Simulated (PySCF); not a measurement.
Gas-phase reaction: 2 AlH₃.NH₃ + 3 AlH ⇌ 5 AlH₃ + N₂

Computed with PySCF (xtb for GFN2) and rigid-rotor harmonic-oscillator thermochemistry at 1 bar. † marks an energy on the PBE0/def2-TZVP geometry and frequencies; other levels use their own. MP2 and CCSD(T) freeze the core. 6-31G* has spherical d functions here. All species are closed-shell singlets. B3LYP is the form with VWN-RPA correlation. Adducts (AlH₃.NH₃) have no counterpoise correction, and HF, PBE, BLYP, B3LYP and PBE0 lack dispersion. AlH₃.NH₃, AlH₃: computed as isolated molecules; such fragments, hydroxides, amides, oligomers or adducts are transient or little studied in the gas. MP2 isn't extrapolated to the basis-set limit. CCSD(T) isn't extrapolated to the basis-set limit.

```
level                ΔH°(298 K), kJ
-------------------  --------------
B3LYP/6-31G*                    -52
BLYP/def2-TZVP†                   …
CCSD(T)/def2-TZVPP†             -42
GFN2-xTB                          …
HF/6-31G*                      -126
HF/def2-TZVP†                  -124
MP2/def2-SVP†                   -94
PBE0/def2-SVP†                    …
PBE0/def2-TZVP                    …
ωB97X-V/def2-TZVP†              -83
```

Problem. Complete the blanks.

Solution. 
- BLYP/def2-TZVP†, ΔH°(298 K), kJ: -74
- GFN2-xTB, ΔH°(298 K), kJ: -384
- PBE0/def2-SVP†, ΔH°(298 K), kJ: -9
- PBE0/def2-TZVP, ΔH°(298 K), kJ: -22
